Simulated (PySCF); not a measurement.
Gas-phase reaction: 2 TaCl₃NH + 2 Cl + 2 HF → 2 TaCl₄NH₂ + F₂

Energies from PySCF, thermal terms from the rigid-rotor harmonic-oscillator model, ideal gas at 1 bar. † marks an energy on the PBE0/def2-TZVP geometry and frequencies; other levels use their own. MP2 freezes the core. Open shells (unrestricted): Cl (multiplicity 2); the rest are closed-shell singlets. Spin-orbit splitting is ignored; it lowers the true energy and changes the entropy of Cl. Ta: scalar-relativistic def2 core potential, no spin-orbit coupling. TaCl₃NH, TaCl₄NH₂: computed as isolated molecules; such fragments, hydroxides, amides, oligomers or adducts are transient or little studied in the gas. MP2 isn't extrapolated to the basis-set limit.

| level | ΔH°(298 K), kJ |
|---|---|
| HF/def2-TZVP† | … |
| M06-2X/def2-TZVP† | … |
| MP2/def2-TZVPP† | -64 |
| PBE/def2-SVP | … |
| PBE/def2-TZVP† | -181 |
| PBE0/def2-SVP† | -184 |
| r2SCAN/def2-TZVP† | … |
| ωB97M-V/def2-TZVP† | -163 |
| ωB97X-V/def2-TZVP† | -158 |

Question: Complete the blanks.

Answer: 
- HF/def2-TZVP†, ΔH°(298 K), kJ: 82
- M06-2X/def2-TZVP†, ΔH°(298 K), kJ: -132
- PBE/def2-SVP, ΔH°(298 K), kJ: -242
- r2SCAN/def2-TZVP†, ΔH°(298 K), kJ: -185
